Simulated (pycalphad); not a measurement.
An equivalent pycalphad script:

```python
from pycalphad import Database, equilibrium, calculate, variables as v
import numpy as np
db = Database('COST507.tdb')
comps = ['CU', 'CR', 'VA']
phases = ['BCC_A2', 'FCC_A1', 'LIQUID']
eq = equilibrium(db, comps, phases, {v.X('CR'): 0.0051, v.T: np.arange(2250, 499, -50), v.P: 101325, v.N: 1}, output=['HM', 'SM'])
```

CALPHAD calculation (pycalphad, COST 507 light-alloy database (1999)), 1 atm. These are 1990s assessments: newer ones move some temperatures and phases. Amounts are mole fractions of atoms. Diffusion is slow at the low end, where real alloys seldom reach equilibrium.

Results at three of the temperatures:

```
T = 2000.00 K, P = 101325 Pa, N = 1 mol of atoms
G = -129543 J/mol, H = 63034 J/mol, S = 96.29 J/(mol K)  (SER reference)
chemical potentials (J/mol): Cu -129400, Cr -157423
phase             fraction      x(Cu)      x(Cr)
LIQUID              1.0000     0.9949     0.0051
```

```
T = 1500.00 K, P = 101325 Pa, N = 1 mol of atoms
G = -83552 J/mol, H = 47311 J/mol, S = 87.24 J/(mol K)  (SER reference)
chemical potentials (J/mol): Cu -83520, Cr -89894
phase             fraction      x(Cu)      x(Cr)
LIQUID              1.0000     0.9949     0.0051
```

```
T = 1200.00 K, P = 101325 Pa, N = 1 mol of atoms
G = -59866 J/mol, H = 24899 J/mol, S = 70.64 J/(mol K)  (SER reference)
chemical potentials (J/mol): Cu -59924, Cr -48525
phase             fraction      x(Cu)      x(Cr)
FCC_A1              0.9976     0.9973     0.0027
BCC_A2              0.0024   1.53e-09     1.0000
```

Changes of the phase set, refined by bisection:

| T (°C) | phases above | phases below |
|---|---|---|
| 1081.8 | LIQUID | FCC_A1 + LIQUID |
| 1078.8 | FCC_A1 + LIQUID | FCC_A1 |
| 1007.4 | FCC_A1 | BCC_A2 + FCC_A1 |

FCC_A1 is fcc; BCC_A2 is bcc.
